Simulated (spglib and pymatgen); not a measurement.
Simulated powder pattern, Fe Kα, λ = 1.93735 Å (kinematic, ideal powder, no thermal factors, no anomalous dispersion; the 14 strongest lines at most, above 1 %, up to 2θ = 90°):

```tsv
2θ (°)	I/Imax (%)
24.68	26
35.18	78
43.45	100
50.60	74
57.09	12
63.12	28
74.37	46
79.74	7.3
85.02	13
```

Question: Which structure gives this pattern?
(A) Na3BrO, Pm-3m (No. 221), a = b = c = 4.5331 Å, α = β = γ = 90.00°
(B) Li3BrO, Pm-3m (No. 221), a = b = c = 3.9486 Å, α = β = γ = 90.00°
(C) NaCoO2, R-3m, hexagonal axes (No. 166), a = b = 2.8814 Å, c = 15.4400 Å, α = β = 90.00°, γ = 120.00°
(D) BiBrO, P4/nmm, origin choice 1 (No. 129), a = b = 3.9278 Å, c = 8.3943 Å, α = β = γ = 90.00°

Answer: A, Na3BrO, Pm-3m (No. 221), a = b = c = 4.5331 Å, α = β = γ = 90.00°

Other candidates: NaCoO2, DFT-relaxed, Materials Project mp-18921; Li3BrO, DFT-relaxed, Materials Project mp-28593; BiBrO, DFT-relaxed, Materials Project mp-23072.

Structure: Materials Project mp-985586, relaxed with DFT. Worked out with spglib and pymatgen to 0.01 Å.
